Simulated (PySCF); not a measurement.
Gas-phase reaction: 2 CH2CHF ⇌ CH3CHF2 + C2H2 (acetylene)

Method: PySCF energies plus ideal-gas RRHO corrections (1 bar). † marks an energy on the PBE0/def2-TZVP geometry and frequencies; other levels use their own. MP2 and CCSD(T) freeze the core. 6-31G* has spherical d functions here. All species are closed-shell singlets. B3LYP is the form with VWN-RPA correlation. MP2 isn't extrapolated to the basis-set limit. CCSD(T) isn't extrapolated to the basis-set limit.

```csv
level,"ΔH°(298 K), kJ"
B3LYP/6-31G*,(withheld)
CCSD(T)/def2-TZVPP†,9
HF/6-31G*,4
MP2/def2-SVP†,-6
PBE/def2-TZVP†,(withheld)
PBE0/def2-QZVP†,(withheld)
```

**Question.** Fill in the missing entries.

**Answer.** 
- B3LYP/6-31G*, ΔH°(298 K), kJ: 30
- PBE/def2-TZVP†, ΔH°(298 K), kJ: 35
- PBE0/def2-QZVP†, ΔH°(298 K), kJ: 28
